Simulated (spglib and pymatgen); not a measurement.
Space group P-62m (No. 189); a = b = 8.0855 Å, c = 6.0470 Å, α = β = 90.00°, γ = 120.00°

| atom | site | symmetry | x | y | z |
|---|---|---|---|---|---|
| Sr | 3g | m2m | 0.3601 | 0.3601 | 0.5000 |
| Sr | 3f | m2m | 0.0000 | 0.3049 | 0.0000 |
| P | 4h | 3.. | 0.3333 | 0.6667 | 0.1907 |
| P | 2e | 3.m | 0.0000 | 0.0000 | 0.3144 |

Problem. What layers does a cut along (100) meet, and what is the surface unit cell?

Solution. Surface mesh 6.047 Å × 8.086 Å, angle 90.0°, area 48.89 Å². The stacking repeats (up to a lateral shift) every 7.002 Å. Layers (atoms within 0.1 Å grouped), per mesh:

| layer | height (Å) | atoms | gap to next (Å) |
|---|---|---|---|
| 1 | 0.00 | Sr | 0.20 |
| 2 | 0.20 | P2 | 0.19 |
| 3 | 0.39 | Sr | 1.96 |
| 4 | 2.35 | Sr | 0.19 |
| 5 | 2.53 | P2 | 0.20 |
| 6 | 2.73 | Sr | 2.14 |
| 7 | 4.87 | P2 Sr2 | 2.14 |

The structure is the DFT-relaxed one (GGA, GGA+U or r2SCAN) of Materials Project entry mp-7931. (spglib and pymatgen; tolerance 0.01 Å.)
